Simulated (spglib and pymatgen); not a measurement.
CeZnRh: a form to analyse

Given:

```
CeZnRh
1.0
    7.37481     0.00000     0.00000
    0.00000     3.93513     0.00000
    0.00000     0.00000    16.23207
Ce Zn Rh
8 8 8
Direct
  0.17284   0.25000   0.05907
  0.82716   0.75000   0.94093
  0.32716   0.75000   0.55907
  0.67284   0.25000   0.44093
  0.55299   0.25000   0.21635
  0.44701   0.75000   0.78365
  0.94701   0.75000   0.71635
  0.05299   0.25000   0.28365
  0.61839   0.25000   0.65193
  0.38161   0.75000   0.34807
  0.88161   0.75000   0.15193
  0.11839   0.25000   0.84807
  0.00239   0.75000   0.43976
  0.99761   0.25000   0.56024
  0.49761   0.25000   0.93976
  0.50239   0.75000   0.06024
  0.24950   0.75000   0.93753
  0.75050   0.25000   0.06247
  0.25050   0.25000   0.43753
  0.74950   0.75000   0.56247
  0.75480   0.75000   0.31502
  0.24520   0.25000   0.68498
  0.74520   0.25000   0.81502
  0.25480   0.75000   0.18498
```

### Question
Find the space group, the conventional cell and the occupied Wyckoff positions.

### Answer
Orthorhombic, point group mmm, Pearson symbol oP24; the primitive cell holds 24 atoms. Sites, in one of the equivalent choices of origin:

Space group Pnma (No. 62); a = 7.375 Å, b = 3.935 Å, c = 16.232 Å, α = β = γ = 90.00°

```json
[
 {"atom": "Ce", "site": "4c", "symmetry": ".m.", "x": "0.1728", "y": "0.2500", "z": "0.0591"},
 {"atom": "Ce", "site": "4c", "symmetry": ".m.", "x": "0.0530", "y": "0.2500", "z": "0.2836"},
 {"atom": "Zn", "site": "4c", "symmetry": ".m.", "x": "0.1184", "y": "0.2500", "z": "0.8481"},
 {"atom": "Zn", "site": "4c", "symmetry": ".m.", "x": "0.0024", "y": "0.7500", "z": "0.4398"},
 {"atom": "Rh", "site": "4c", "symmetry": ".m.", "x": "0.2505", "y": "0.2500", "z": "0.4375"},
 {"atom": "Rh", "site": "4c", "symmetry": ".m.", "x": "0.2452", "y": "0.2500", "z": "0.6850"}
]
```

The structure is the DFT-relaxed one (GGA, GGA+U or r2SCAN) of Materials Project entry mp-607738. (spglib and pymatgen; tolerance 0.01 Å.)
